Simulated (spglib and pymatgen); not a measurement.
Fe₇C₃: hexagonal, a = 6.8258 Å, b = 6.8258 Å, c = 4.4948 Å, α = 90.00°, β = 90.00°, γ = 120.00°.

### Question
Give the spacings of the planes (130) and (-1 3 3) and the angle between them.

### Answer
d(130) = 1.639 Å, d(-1 3 3) = 1.244 Å, angle between normals 62.2°; both lie in the zone [3 -1 2].

### Question
Give the spacings of the planes (332) and (230) and the angle between them.

### Answer
d(332) = 1.015 Å, d(230) = 1.356 Å, angle between normals 27.6°; both lie in the zone [-6 4 3].

### Question
Give the spacings of the planes (-1 3 1) and (-1 -1 3) and the angle between them.

### Answer
d(-1 3 1) = 2.001 Å, d(-1 -1 3) = 1.372 Å, angle between normals 80.1°; both lie in the zone [512].

The structure is the DFT-relaxed one (GGA, GGA+U or r2SCAN) of Materials Project entry mp-18257. Worked out with spglib and pymatgen to 0.01 Å.
